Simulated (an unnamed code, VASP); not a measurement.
**TaTe: VASP beside the unnamed code**

One calculation is typed for both programs; each brings its own data sets. How far apart do they land? The cell is generated by rule, not measured, and may not be a known phase. The two relaxations start from unlike cells of this crystal (the structure described is the unnamed code's start), so only their ends are compared. Other levels of theory on this material are compared in a session of their own.

Program: the unnamed code. Level of theory: plane waves, with VASP 6.6.1 beside it; RPBE. Results are calculated unless marked as measured.

The structure was built from a prototype and need not be the compound's stable phase.

## Step 1: The structure

It takes space group Fm-3m (No. 225, cubic). The conventional cell has a = 5.623 Å, b = 5.623 Å, c = 5.623 Å, α = 90.00°, β = 90.00°, γ = 90.00°. Nearest to Ta lie 6 Te at 2.81 Å. Te has 6 Ta at 2.81 Å nearest. Farther neighbours and most contacts between anions are not listed.

Coordinates:

```cif
data_structure
_symmetry_space_group_name_H-M 'Fm-3m'
_symmetry_Int_Tables_number 225
_cell_length_a 5.6228
_cell_length_b 5.6228
_cell_length_c 5.6228
_cell_angle_alpha 90.000
_cell_angle_beta 90.000
_cell_angle_gamma 90.000
_cell_volume 177.77
loop_
_atom_site_label
_atom_site_type_symbol
_atom_site_symmetry_multiplicity
_atom_site_Wyckoff_symbol
_atom_site_fract_x
_atom_site_fract_y
_atom_site_fract_z
_atom_site_occupancy
Ta1 Ta 4 a 0.00000 0.00000 0.00000 1
Te1 Te 4 b 0.50000 0.00000 0.00000 1
```

## Step 2: unnamed code: relaxation of cell and atoms, RPBE

The unnamed code runs on its default PAW (the set named soft_2) files.

The relaxed volume is the usual yardstick between codes: in a stiff, nearly cubic crystal its relative difference is about their pressure difference at one cell divided by the bulk modulus.

input.yaml

```yaml
crystal:
  lattice:
    - [0.0, 2.8114250484, 2.8114250484]
    - [2.8114250484, 0.0, 2.8114250484]
    - [2.8114250484, 2.8114250484, 0.0]
  atoms:
    - { symbol: Ta, position: [0.0, 0.0, 0.0] }
    - { symbol: Te, position: [0.5, 0.5, 0.5] }
kpoints:
  mp_grid: { grid: [16, 16, 16] }
hamiltonian:
  xc: rpbe
scf:
  occupations: { method: methfessel_paxton, width: 0.2 }
output:
  forces: true
  stress: true
  eigenvalues: true
relax:
  adjacent_minimum: "off"
  f_tol: 0.001
  max_steps: 60
  cell: { stress_tol: 0.01 }
```

Command:

```sh
dft run input.yaml --threads 8 --pin off --max-ram 14336MiB --backend cpu --events-out ev --progress --plain --runs-dir out
```

Numbers of over 12 decimals in the logs are rounded to 6 here.

Log:

```text
Engine: dft, aarch64-unknown-linux-gnu
Pseudopotentials: kind: paw
Pseudopotential: Ta, paw, valence charge 13, recommended cutoff 420 eV (normal), Ta.paw
Pseudopotential: Te, paw, valence charge 16, recommended cutoff 420 eV (normal), Te.paw
Functional definition: RPBE
  parameter kappa = 0.804
  parameter beta = 0.066725
  exchange = rpbe_x(kappa = kappa, mu = beta*pi^2/3)
  correlation = pbe_c(beta = beta)
Crystal: 2 atoms, lattice volume = 44.444 Å³
Basis set: ecut = 420 eV, 893 PW (Γ), exchange–correlation on 54×54×54 points (8 copies of the dense FFT grid, shifted against one another)
Bands: 19, of which v1, the nominal top of the filled ones, is band 15 counted from 1 (14 counted from 0)
Symmetry: 48 space group operations
Space group: Fm-3m (ITA 225), of the structure as read, at distance tolerance 3.5e-5 Å
k-points: 145 of 4096
Non-local potential: Ta, projectors of the file, l = 0: 3, l = 1: 2, l = 2: 2, l = 3: 1
Non-local potential: Te, projectors of the file, l = 0: 2, l = 1: 2, l = 2: 2, l = 3: 2
PAW form: soft (Blöchl's): semilocal exchange-correlation on the pseudo side does not see the compensation charge
PAW frozen core: Ta, regenerated for the run's functional, and the local potential with it (the file was generated under x = pbe(κ = 0.804, μ = 0.219515), c = pbe(β = 0.066725))
PAW frozen core: Te, regenerated for the run's functional, and the local potential with it (the file was generated under x = pbe(κ = 0.804, μ = 0.219515), c = pbe(β = 0.066725))
PAW one-centre angular grid: Ta, 590 points (default); XC on 64 Gauss nodes
PAW one-centre angular grid: Te, 590 points (default); XC on 64 Gauss nodes
Initial density: superposition of atomic densities (neutral atoms: chi_scale 0, normalization atom), corrected by the library's trained network
Initial wavefunctions: pseudopotential atomic-orbital guess
Functional: x = rpbe, c = pbe(β = 0.066725)
SCF iter   1: F=—  HF=-16931.900985 eV  |F-HF|=—  |Δ(HF+E_count)|=         —  Δρ=1.92e-3  dr2=6.58e-4  ethr=1.77e-3  ⟨swp⟩=5.0  Hψ=13308  notcnv=0
preconditioner: auto → Kerker (q_TF=auto, 2.541 Å⁻¹)  [metal: Δε(μ)=0.017 eV  Ē_g=7.484 eV  σ=0.200 eV  W_gap=0.07  n_scr=14 (ndim 8)  ℏωp=18.5 eV  f_vac=0.000  D(μ)=3.09/eV (n_scr^D=26)]
SCF iter   2: F=—  HF=-16931.901248 eV  |F-HF|=—  |Δ(HF+E_count)|=   2.64e-4  S|Δr|=    0.00e0  Δρ=1.09e-3  dr2=2.23e-4  ethr=2.27e-6  ⟨swp⟩=2.0  Hψ=5988  notcnv=0
SCF iter   3: F=—  HF=-16931.901620 eV  |F-HF|=—  |Δ(HF+E_count)|=   3.72e-4  S|Δr|=    0.00e0  Δρ=4.38e-4  dr2=4.01e-5  ethr=7.70e-7  ⟨swp⟩=2.0  Hψ=3401  notcnv=0
SCF iter   4: F=—  HF=-16931.901678 eV  |F-HF|=—  |Δ(HF+E_count)|=   5.79e-5  S|Δr|=    0.00e0  Δρ=4.89e-5  dr2=7.17e-7  ethr=1.38e-7  ⟨swp⟩=2.0  Hψ=3517  notcnv=0
SCF iter   5: F=-16931.901679 eV  HF=-16931.901679 eV  |F-HF|=2.71e-8  |Δ(HF+E_count)|=   1.15e-6  S|Δr|=    0.00e0  Δρ=1.28e-5  dr2=6.67e-8  ethr=3.45e-10  ⟨swp⟩=7.0  Hψ=13038  notcnv=0
SCF 1 converged in 5 iterations: F = -16931.901679 eV  dr2 = 6.67e-8
  greatest PAW one-centre occupation: 0.999 electrons in one spin orbital (limit 2), on the Ta atom at site 0 (counted from 0), in its partial waves of l = 0
relax step   1: F+E_penalty+E_count = -16931.90167916 eV  Δ(F+E_penalty+E_count) = +0.000e0 eV  max|allowed force component| = 1.468e-29 eV/Å  Δτ_max = 0.0000 Å  P = +6.867 GPa  Ω = 44.444 Å³  (5 SCF iters, dr2 threshold 1.00e-7 eV, accepted)
[...]
relax step   3: F+E_penalty+E_count = -16931.95447954 eV  Δ(F+E_penalty+E_count) = -5.280e-2 eV  max|allowed force component| = 5.364e-29 eV/Å  Δτ_max = 0.0000 Å  P = -0.966 GPa  Ω = 47.618 Å³  energy of the carried Pulay correction = -8.254e-4 eV  (9 SCF iters, accepted)
[...]
relax step   4: F+E_penalty+E_count = -16931.95599537 eV  Δ(F+E_penalty+E_count) = -1.516e-3 eV  max|allowed force component| = 1.315e-29 eV/Å  Δτ_max = 0.0000 Å  P = -0.044 GPa  Ω = 47.177 Å³  energy of the carried Pulay correction = -7.139e-4 eV  (4 SCF iters, dr2 threshold 2.00e-7 eV, accepted)
[...]
relax step   5: F+E_penalty+E_count = -16931.95600333 eV  Δ(F+E_penalty+E_count) = -7.963e-6 eV  max|allowed force component| = 6.942e-29 eV/Å  Δτ_max = 0.0000 Å  P = -0.001 GPa  Ω = 47.156 Å³  energy of the carried Pulay correction = -7.088e-4 eV  (4 SCF iters, dr2 threshold 4.86e-9 eV, accepted)
[...]
relax step   6: F+E_penalty+E_count = -16931.95675361 eV  Δ(F+E_penalty+E_count) = -7.503e-4 eV  max|allowed force component| = 2.735e-29 eV/Å  Δτ_max = 0.0000 Å  P = +0.004 GPa  Ω = 47.156 Å³  stress off target by 3.53e-3 GPa  SCF on the basis re-selected at this cell (its energy is not comparable with the rows above)  (6 SCF iters)
basis re-selected at this cell: Δ(F+E_penalty+E_count) = -7.503e-4 eV, ΔP = +0.005 GPa vs the last step (what re-selecting the basis moved, of the pressure what is left beyond the Pulay correction that the steps carried, after the strain that the cell walked since its last selection, with what the two solves' SCF thresholds leave and, on support functions, any second-order correction that the steps lacked; it is no measure of the basis error at this ecutwfc). The dense FFT grid was sized anew with the basis: this SCF ran on 30×30×30 points, the steps before it on 27×27×27, so part of this shift can come from that change (see relax.cell in the input reference). [rest of the remark cut]
SCF converged after 6 iterations
Stability not checked: this state was not tested for a lower state beside it, because cold or Methfessel-Paxton smearing, or corrected tetrahedra, fill the levels in a way that the test cannot read (fill_not_monotonic; see scf.lower_state_search)
Free energy (F): -16931.956754 eV
Harris-Foulkes:  -16931.956754 eV  (|F-HF|=0.00e0)
Internal energy: -16931.956884 eV  (E = F + TS)
E sigma→0 (E₀):  -16931.956786 eV
Entropy (-TS):   0.000131 eV (0.065 meV/atom)
Fermi energy:    15.231651 eV
--- Per-component energies (eV) ---
  E_band       = -348.655787
  E_kinetic    = 546.947713
  E_local      = -1687.563350  (includes V_loc(G=0)·N_el)
  E_nonlocal   = -296.889366
  E_hartree    = 944.348280
  E_xc         = -342.211683
  E_vxc        = -306.886255  (∫ρ·V_xc dr)
  E_paw        = -13081.140568  (= ΣΔE_a)
  E_vpaw       = -492.961079  (= ΣTr[D̂ρ^β])
  E_aug_tail   = -0.000043  (compensation charges beyond the density's cutoff)
  E_ewald      = -3015.381057
  E_core_change = -0.066811  (= ΣΔE_core)
  E_smearing   = 0.000131  (= −TS)
  E_closure    = -0.000000  (closes the sum)
  Σ components = -16931.956754   (vs F -16931.956754, Δ=0.00e0)
--- Forces (eV/Å), atoms counted from 1 ---
  atom   1  Ta     0.00000000    -0.00000000     0.00000000
  atom   2  Te    -0.00000000     0.00000000    -0.00000000
  max |Σ_I F_I| component: 4.63e-29 eV/Å
--- Stress (GPa, compression-positive) ---
        0.003532      -0.000000      -0.000000
       -0.000000       0.003532       0.000000
       -0.000000       0.000000       0.003532
  P = ⅓ Tr σ = 0.0035 GPa (0.035 kbar)
--- Band table (eV; the first three rows and the last of 145) ---
  k-point 0: bands = [... 11 lower, 13.4230, 13.4230, 13.8323, 13.8323, 13.8323, 14.2627, 14.2627, 17.0819]
  k-point 1: bands = [... 11 lower, 12.9718, 12.9718, 13.9281, 13.9281, 14.1464, 14.7350, 14.7350, 17.4305]
  k-point 2: bands = [... 11 lower, 12.3577, 12.3577, 14.0739, 14.0739, 14.3657, 15.5483, 15.5483, 18.2593]
  k-point 144: bands = [... 11 lower, 9.8508, 9.8508, 14.9878, 15.1716, 15.1716, 16.3111, 16.7795, 21.2729]
--- Relaxed structure (5 steps of the walk, 4 accepted, 1 SCFs on fresh bases) ---
  F+E_penalty+E_count = -16931.95675361 eV   max|allowed force component| = 2.735e-29 eV/Å   (the final SCF, on the basis selected at the relaxed cell)
  cell:  # Å, volume = 47.1564 Å³
    - [0, 2.867502, 2.867502]
    - [2.867502, 0, 2.867502]
    - [2.867502, 2.867502, 0]
  atoms:
    - { symbol: Ta, position: [0, 0, 0] }
    - { symbol: Te, position: [0.500000, 0.500000, 0.500000] }
```

Run time: 5.5 s. Hardware: 8 threads of Arm Neoverse V2, shared host; peak memory 0.49 GiB.

## Step 3: VASP: relaxation of cell and atoms, RPBE

Its own start cell and the same functional, mesh and smearing now go to VASP, with its own data sets.

Lines of VASP's logs that name or quote its potential files are left out.

INCAR

```
SYSTEM = TaTe
PREC = Accurate
ENCUT = 500
EDIFF = 1E-07
NELM = 120
ISMEAR = 1
SIGMA = 0.2
LREAL = .FALSE.
ALGO = Normal
GGA = RP
NBANDS = 14
LASPH = .TRUE.
LORBIT = 11
LWAVE = .FALSE.
LCHARG = .FALSE.
ISIF = 3
IBRION = 2
NSW = 80
EDIFFG = -0.005
GGA_COMPAT = .FALSE.
NELMIN = 4
KPAR = 2
```

POSCAR

```
TaTe
1.0
    0.0000000000      2.8669562588      2.8669562588
    2.8669562588      0.0000000000      2.8669562588
    2.8669562588      2.8669562588      0.0000000000
Ta Te
1 1
Direct
    0.0000000000      0.0000000000      0.0000000000
    0.5000000000      0.5000000000      0.5000000000
```

KPOINTS

```
Automatic mesh
0
Gamma
16 16 16
0 0 0
```

PAW data sets: Ta_pv and Te (PBE family, release 64).

Command:

```sh
mpirun -np 2 vasp_std
```

Log:

```text
[banner, memory and clock lines left out]
running    2 mpi-ranks, on    1 nodes
 distrk:  each k-point on    1 cores,    2 groups
 distr:  one band on    1 cores,    1 groups

 POSCAR found type information on POSCAR TaTe
 POSCAR found :  2 types and       2 ions
|                                                                             |
|               ----> ADVICE to this user running VASP <----                  |
|                                                                             |
|     You enforced a specific xc type in the INCAR file but a different       |
|     [... a line on the potential file left out ...]
|     I HOPE YOU KNOW WHAT YOU ARE DOING!                                     |
|                                                                             |

 LDA part: xc-table for (Slater+PW92), standard interpolation
 POSCAR, INCAR and KPOINTS ok, starting setup
 FFT: planning ... GRIDC
 FFT: planning ... GRID_SOFT
 FFT: planning ... GRID
 WAVECAR not read
 entering main loop
       N       E                     dE             d eps       ncg     rms          rms(c)
DAV:   1     0.952516898729E+02    0.95252E+02   -0.80479E+03  4060   0.103E+03
DAV:   2    -0.978687405679E+01   -0.10504E+03   -0.10123E+03  5158   0.258E+02
DAV:   3    -0.129156655355E+02   -0.31288E+01   -0.30602E+01  5050   0.409E+01
DAV:   4    -0.129530041005E+02   -0.37339E-01   -0.37318E-01  5048   0.492E+00
DAV:   5    -0.129537115606E+02   -0.70746E-03   -0.70734E-03  5272   0.630E-01    0.103E+01
DAV:   6    -0.124644616637E+02    0.48925E+00   -0.13838E+00  4642   0.838E+00    0.475E+00
DAV:   7    -0.124508349151E+02    0.13627E-01   -0.76351E-02  5134   0.192E+00    0.212E+00
DAV:   8    -0.124480201825E+02    0.28147E-02   -0.10133E-02  4510   0.592E-01    0.184E-01
DAV:   9    -0.124480580790E+02   -0.37897E-04   -0.47633E-04  5452   0.147E-01    0.104E-01
DAV:  10    -0.124480905063E+02   -0.32427E-04   -0.12271E-04  4678   0.898E-02    0.162E-02
DAV:  11    -0.124480904621E+02    0.44180E-07   -0.37417E-06  5116   0.157E-02    0.105E-02
DAV:  12    -0.124480885492E+02    0.19130E-05   -0.54949E-07  4888   0.639E-03    0.821E-04
DAV:  13    -0.124480886011E+02   -0.51972E-07   -0.13390E-08  2996   0.114E-03
   1 F= -.12448089E+02 E0= -.12448108E+02  d E =-.124481E+02
 curvature:   0.00 expect dE= 0.000E+00 dE for cont linesearch  0.000E+00
 trial: gam= 0.00000 g(F)=  0.155E-60 g(S)=  0.840E-05 ort = 0.000E+00 (trialstep = 0.100E+01)
 search vector abs. value=  0.840E-05
 bond charge predicted
       N       E                     dE             d eps       ncg     rms          rms(c)
DAV:   1    -0.124481424419E+02   -0.53893E-04   -0.14402E-03  4312   0.380E-01    0.520E-02
DAV:   2    -0.124480956824E+02    0.46760E-04   -0.93518E-05  4504   0.816E-02    0.169E-02
DAV:   3    -0.124480877082E+02    0.79742E-05   -0.13172E-05  4892   0.283E-02    0.526E-03
DAV:   4    -0.124480864191E+02    0.12891E-05   -0.25477E-06  4678   0.117E-02    0.357E-03
DAV:   5    -0.124480862448E+02    0.17427E-06   -0.88692E-08  3328   0.261E-03    0.182E-03
DAV:   6    -0.124480861056E+02    0.13924E-06   -0.34896E-08  2234   0.163E-03    0.183E-04
DAV:   7    -0.124480861311E+02   -0.25516E-07   -0.62781E-09  2192   0.689E-04
   2 F= -.12448086E+02 E0= -.12448111E+02  d E =0.247003E-05
 trial-energy change:    0.000002  1 .order    0.000001   -0.000008    0.000010
 step:   0.3307(harm=  0.4638)  dis= 0.00000  next Energy=   -12.448090 (dE=-0.132E-05)
 bond charge predicted
       N       E                     dE             d eps       ncg     rms          rms(c)
DAV:   1    -0.124481130094E+02   -0.26904E-04   -0.64508E-04  4294   0.254E-01    0.348E-02
DAV:   2    -0.124480925774E+02    0.20432E-04   -0.41807E-05  4462   0.546E-02    0.113E-02
DAV:   3    -0.124480894838E+02    0.30936E-05   -0.59196E-06  4826   0.190E-02    0.352E-03
DAV:   4    -0.124480895423E+02   -0.58488E-07   -0.11367E-06  4654   0.778E-03    0.238E-03
DAV:   5    -0.124480897192E+02   -0.17693E-06   -0.38753E-08  2264   0.175E-03    0.120E-03
DAV:   6    -0.124480898329E+02   -0.11373E-06   -0.16319E-08  2138   0.111E-03    0.126E-04
DAV:   7    -0.124480898156E+02    0.17307E-07   -0.31487E-09  2108   0.497E-04
   3 F= -.12448090E+02 E0= -.12448111E+02  d E =-.121452E-05
 curvature:  -0.22 expect dE=-0.134E-06 dE for cont linesearch -0.134E-06
 trial: gam=-0.19753 g(F)=  0.177E-60 g(S)=  0.617E-06 ort = 0.228E-05 (trialstep = 0.866E+00)
 search vector abs. value=  0.454E-07
 reached required accuracy - stopping structural energy minimisation
```

Hardware: 2 MPI ranks of Intel Xeon 6975P-C (Granite Rapids), shared host.

From OUTCAR (step 3):

```text
ion  position               nearest neighbor table
   1  0.000  0.000  0.000-   2 2.87   2 2.87   2 2.87   2 2.87   2 2.87   2 2.87
   2  0.500  0.500  0.500-   1 2.87   1 2.87   1 2.87   1 2.87   1 2.87   1 2.87

  LATTYP: Found a face centered cubic cell.
 ALAT       =     5.7339125176

 Subroutine GETGRP returns: Found 48 space group operations
 (whereof 48 operations were pure point group operations)

The static configuration has the point symmetry O_h .

 Found    145 irreducible k-points:

   k-points           NKPTS =    145   k-points in BZ     NKDIM =    145   number of bands    NBANDS=     14

   dimension x,y,z NGX =    30 NGY =   30 NGZ =   30
   dimension x,y,z NGXF=    60 NGYF=   60 NGZF=   60

   ENCUT  =  500.0 eV  36.75 Ry    6.06 a.u.   7.39  7.39  7.39*2*pi/ulx,y,z

   NELECT =      17.0000    total number of electrons

 k-points in reciprocal lattice and weights: Automatic mesh
   0.00000000  0.00000000  0.00000000       0.000
   0.06250000  0.00000000  0.00000000       0.002
   0.12500000  0.00000000  0.00000000       0.002
   0.18750000  0.00000000  0.00000000       0.002
   0.25000000  0.00000000  0.00000000       0.002
   0.31250000  0.00000000  0.00000000       0.002
   0.37500000  0.00000000  0.00000000       0.002
   0.43750000  0.00000000  0.00000000       0.002
   0.50000000  0.00000000  0.00000000       0.001
[...]
-0.31250000  0.50000000  0.18750000       0.003
  -0.25000000  0.50000000  0.25000000       0.001

 average (electrostatic) potential at core
       1 -35.8786       2 -87.6948

 E-fermi :   8.1728

 k-point     1 :       0.0000    0.0000    0.0000
  band No.  band energies     occupation
    ...
      8       6.7758      2.00000
      9       6.7758      2.00000
     10       6.7758      2.00000
     11       7.2070      2.00000
     12       7.2070      2.00000
     13      10.0345     -0.00000
     14      14.2213      0.00000

 k-point     2 :       0.0625    0.0000    0.0000
  band No.  band energies     occupation
    ...
      8       6.8720      2.00000
      9       6.8720      2.00000
     10       7.0936      2.00000
     11       7.6834      2.00292
     12       7.6834      2.00292
     13      10.3844     -0.00000
     14      14.3341      0.00000

 k-point     3 :       0.1250    0.0000    0.0000
  band No.  band energies     occupation
    ...
      6       5.3109      2.00000
      7       5.3109      2.00000
      8       7.0172      2.00000
      9       7.0172      2.00000
     10       7.3121      2.00000
     11       8.4979     -0.04377
     12       8.4979     -0.04377
     13      11.2152     -0.00000
     14      14.5809      0.00000

  Total        0.0029190      0.0029190      0.0029190     -0.0000000     -0.0000000      0.0000000
  in kB        0.0992073      0.0992073      0.0992073     -0.0000000     -0.0000000      0.0000000
  external PRESSURE =       0.0992073 kB  Pullay stress =       0.0000000 kB

  energy-cutoff  :      500.00
  volume of cell :       47.14
      direct lattice vectors                 reciprocal lattice vectors
     0.000000000  2.867202684  2.867202684    -0.174385997  0.174385997  0.174385997
     2.867202684 -0.000000000  2.867202684     0.174385997 -0.174385997  0.174385997
     2.867202684  2.867202684 -0.000000000     0.174385997  0.174385997 -0.174385997

 POSITION                                       TOTAL-FORCE (eV/Angst)
 -----------------------------------------------------------------------------------
      0.00000      0.00000      0.00000         0.000000     -0.000000     -0.000000
      2.86720      2.86720      2.86720        -0.000000      0.000000      0.000000
 -----------------------------------------------------------------------------------
    total drift:                               -0.000000      0.000000      0.000000

  FREE ENERGIE OF THE ION-ELECTRON SYSTEM (eV)
  ---------------------------------------------------
  free  energy   TOTEN  =       -12.4480898156 eV

  energy  without entropy=      -12.4481530167  energy(sigma->0) =      -12.44811088

 reached required accuracy - stopping structural energy minimisation

 total charge
# of ion       s       p       d       tot
------------------------------------------
    1        0.289   6.058   2.380   8.726
    2        1.324   2.025   0.127   3.477
--------------------------------------------------
tot          1.613   8.083   2.507  12.202

[... 3 further parts left out ...]
```

CONTCAR:

```
TaTe
   1.00000000000000
     0.0000000000000000    2.8672026839963518    2.8672026839963518
     2.8672026839963518   -0.0000000000000000    2.8672026839963518
     2.8672026839963518    2.8672026839963518   -0.0000000000000000
  Ta              Te
     1     1
Direct
     0.0000000000000000    0.0000000000000000    0.0000000000000000
     0.5000000000000000    0.5000000000000000    0.5000000000000000
```

## Step 4: Differences

Known differences besides the potentials themselves: the data sets hold 29 valence electrons in the unnamed code (on its default PAW (the set named soft_2) files) and 17 in VASP; the cutoff is 420 eV in the unnamed code and 500 eV in VASP; the unnamed code makes its cores anew for this functional, VASP keeps those of its PBE data sets; the unnamed code adds a Pulay correction to the stress that steers its cell, VASP none. Total energies have different zeros and are not compared.

Compared:

```csv
quantity,unnamed code,VASP,difference
volume (Å³),47.16,47.14,+0.03 %
"edge a after relaxation, in the typed setting (Å)",4.055,4.055,+0.01 %
```

## Step 5: What came out

| Property | Result |
| --- | --- |
| difference in volume (relaxation of cell and atoms, RPBE) | 0.031 % |

What this shows: The difference in volume is 0.031 % (relaxation of cell and atoms, RPBE), within the 1.2 % picked in this series as the mark of a large difference, as far as the stopping tolerances let one tell. The data sets hold unlike numbers of valence electrons (29 in the unnamed code and 17 in VASP), so part of the differences may come from the potentials. 6 further pairs of this series are not shown here. How closely two codes agree says nothing of how well the functional describes the real material.

[Lines on the potential files, build, host, timing and source positions are cut from VASP's logs without a mark.]

[Logs are printed without paths, hosts, clocks, repeated set-up lines and the standing remarks that a program may print on its own settings, such as how far it seeks lower states.]

[Hosts, paths, dates, database ids (printed as entryN), source tags and the programs' standing remarks are cut or masked in the printed files.]

[VASP runs that did not converge can be left out without a line of their own.]
